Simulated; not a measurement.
We look at the formation energy of the neutral V_N in TiN (rock salt, Fm-3m). Reaction: 8 TiN (rock salt) → cell A + 1/2 N2 (gas).

Cell A: a supercell of 16 sites of TiN (rock salt, Fm-3m) with one empty N site amid 6 Ti; partly filled levels (a metallic host or states in the gap) with PBE; an odd number of electrons; spin state with PBE: no moments, k-point mesh 6×6×6.
```
CELL_PARAMETERS angstrom
      6.00621     0.00000     0.00000
      3.00310     5.20153     0.00000
      3.00310     1.73384     4.90405
ATOMIC_POSITIONS crystal
  Ti 0.00000 0.00000 0.00000
  Ti 0.99313 0.99313 0.50687
  N  0.25000 0.25001 0.75000
  Ti 0.99313 0.50687 0.99313
  N  0.25000 0.75000 0.25001
  Ti 0.99313 0.50687 0.50687
  N  0.25000 0.75000 0.75000
  Ti 0.50687 0.99313 0.99313
  N  0.75000 0.25000 0.25000
  Ti 0.50688 0.99312 0.50688
  N  0.75000 0.25000 0.74999
  Ti 0.50688 0.50688 0.99312
  N  0.75000 0.74999 0.25000
  Ti 0.50000 0.50000 0.50000
  N  0.75001 0.75000 0.75000
```

Reference: TiN (rock salt, Fm-3m), 16 atoms in the cell, a perfect crystal on lattice vectors that match the other cells'; metallic (partly filled levels) with PBE; spin state with PBE: run without spin, k-point mesh 6×6×6 on the run's own vectors.

Reference: an isolated N2 molecule (singlet) in a box of 11 × 11 × 13 Å.

All numbers come from an electronic-structure code, plane waves with PAW, the program's default PAW set, cutoff 420 eV, 500 eV for r2SCAN. The structures are at rest with PBE, within the held lattices; other levels are single points on them. Neutral cells; Fermi-Dirac smearing of at most 0.05 eV in the solids, energies taken to zero width. The lattices are those relaxed with PBE, so at other levels the solids can be strained, which adds to the spread. A dispersion term (D3(BJ), or D4 for r2SCAN) was computed beside these levels and is taken off wherever the name lacks it. No zero-point or thermal terms. The structures are the rest points that the relaxations reached, not proven lowest. No correction for cell size. The cell is small for its defects, so this is an ordered compound on the host's lattice rather than an isolated defect. The value holds for the reservoirs listed; other chemical potentials shift it. Cell A has symmetry Fm-3m and got no random move, so less symmetric positions, which may lie lower, weren't tried.

Task: What is the computed value (r2SCAN)?

Result: 3.21 eV, for 8 TiN (rock salt) → cell A + 1/2 N2 (gas).

Task: List the value at the remaining levels and say how far they part.

Result: 
| Method | value (eV) | less r2SCAN |
|---|---|---|
| PBE | 2.62 | -0.59 |

The levels span 0.59 eV, from PBE (2.62) to r2SCAN (3.21).
